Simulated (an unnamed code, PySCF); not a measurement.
Gas-phase reaction in SMILES: C=CN([SiH3])[SiH3] + C (CH4) + 2 N (NH3) -> C=C (C2H4) [ethene] + CN (CH5N) + 2 N[SiH3]
Each molecule is optimised on its own at B3LYP-D3(BJ)/def2-TZVP (unnamed code), one conformer each, not searched for the lowest. Frequencies are from the unnamed code or PySCF.
Geometry of the first species:
```
N
C 1 1.4036
C 2 1.3338 1 126.76
H 3 1.0796 2 119.74 1 179.50
H 3 1.0826 4 116.94 2 179.98
H 2 1.0852 3 119.00 4 -0.21
Si 1 1.7477 2 120.23 6 -2.76
Si 1 1.7485 2 119.84 6 178.77
H 7 1.4794 1 107.21 2 6.74
H 8 1.4798 1 105.37 2 179.53
H 8 1.4801 10 110.19 1 -120.02
H 8 1.4803 10 109.86 11 -119.87
H 7 1.4803 9 110.13 6 -125.09
H 7 1.4820 9 109.57 6 116.35
```

Wanted: bond separation energy (enthalpy at 298 K, with B3LYP-D3(BJ) rigid-rotor harmonic-oscillator terms), in kJ/mol. Valence correlation only, unless marked. No spin-orbit coupling. No relativistic terms. Basis-set limits of correlation are two-point, X^-3; Hartree-Fock from the larger set. [CCSD(T)-MP2]/basis is that difference in the basis named.

| level | program | bond separation energy (kJ/mol) |
|---|---|---|
| PBE0-D4/def2-TZVP | unnamed code + dftd4 | 67.9 |
| LC-wPBE-D4/def2-TZVPD | unnamed code + dftd4 | 67.3 |
| wB97X-V/def2-TZVPD | unnamed code | 60.1 |
| MP2/STO-3G | unnamed code | 103.5 |
| MP2/cc-pwCVTZ | unnamed code | 70.8 |
| SCS-MP2/6-31G | unnamed code | 50.7 |

Q: What does RI-MP2/CBS(aug-cc-pV(T+d)Z,aug-cc-pV(Q+d)Z)+[CCSD(T)-MP2]/aug-cc-pV(T+d)Z (unnamed code) give?

A: 63.3 kJ/mol
